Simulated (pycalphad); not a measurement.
Computed with pycalphad from the COST 507 light-alloy database (1999), at 1 atm. These are 1990s assessments: newer ones move some temperatures and phases. Not assessed as a whole: an extrapolation from subsystems, which can miss ternary compounds. Amounts are mole fractions of atoms. Diffusion is slow at the low end, where real alloys seldom reach equilibrium.

Q: Give the equilibrium state of Al-2.898Mn-0.6738Mg-15.33Cr (wt.%) at 652 °C.

A: 
```
T = 925.00 K, P = 101325 Pa, N = 1 mol of atoms
G = -45208 J/mol, H = 11017 J/mol, S = 60.78 J/(mol K)  (SER reference)
chemical potentials (J/mol): Al -37596, Mn -115622, Mg -70231, Cr -107859
phase             fraction      x(Al)      x(Mn)      x(Mg)      x(Cr)
AL13CR2             0.6524     0.8667       none       none     0.1333
LIQUID              0.2524     0.9587     0.0080     0.0325    0.00082
AL6MN               0.0951     0.8571     0.1429       none       none
```

Q: Give the equilibrium state of Al-2.898Mn-0.6738Mg-15.33Cr (wt.%) at 152 °C.

A: 
```
T = 425.00 K, P = 101325 Pa, N = 1 mol of atoms
G = -21334 J/mol, H = -6348 J/mol, S = 35.26 J/(mol K)  (SER reference)
chemical potentials (J/mol): Al -12703, Mn -115715, Mg -20352, Cr -92532
phase             fraction      x(Al)      x(Mn)      x(Mg)      x(Cr)
AL13CR2             0.6540     0.8667       none       none     0.1333
AL12MN              0.2028     0.9231     0.0769       none       none
FCC_A1              0.1305     0.9751   9.75e-08     0.0249   1.38e-06
ALMG_BETA           0.0127     0.6114       none     0.3886       none
```

Database names, with the compositions (at.%) that they take in these runs: AL13CR2: Al 87 Cr 13; AL6MN: Al 86 Mn 14; ALMG_BETA: Al 61 Mg 39; AL12MN: Al 92 Mn 8. FCC_A1 is fcc. An entry "none" or "no" means that the model of the phase leaves that element out.
